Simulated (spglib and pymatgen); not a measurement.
MgPdF6 structure problem

```cif
data_F18Mg3Pd3
_chemical_formula_sum 'Mg3 Pd3 F18'
_space_group_name_H-M_alt 'R-3 :H'
_space_group_IT_number 148
_space_group_name_Hall '-R 3'
_cell_length_a 4.93130
_cell_length_b 4.93130
_cell_length_c 13.52997
_cell_angle_alpha 90.000
_cell_angle_beta 90.000
_cell_angle_gamma 120.000
loop_
_atom_site_label
_atom_site_type_symbol
_atom_site_symmetry_multiplicity
_atom_site_Wyckoff_symbol
_atom_site_fract_x
_atom_site_fract_y
_atom_site_fract_z
_atom_site_occupancy
Mg1 Mg 3 b 0.00000 0.00000 0.50000 1
Pd1 Pd 3 a 0.00000 0.00000 0.00000 1
F1 F 18 f 0.35988 0.00848 0.25107 1
```

Question: With the formal charges Mg +2, Pd +4, F -1, give the electrostatic site potentials and the Ewald energy per formula unit.

Answer: Ewald energy -139.02 eV per MgPdF6 (-13414 kJ/mol). Potentials: Mg (3b) -23.06 V, Pd (3a) -37.98 V, F (18f) 13.34 V (zero of potential: the cell average). This is the point-charge term alone, without repulsion, polarisation or covalency.

Coordinates from mp-7921 of the Materials Project (computed, not measured). Worked out with spglib and pymatgen to 0.01 Å.
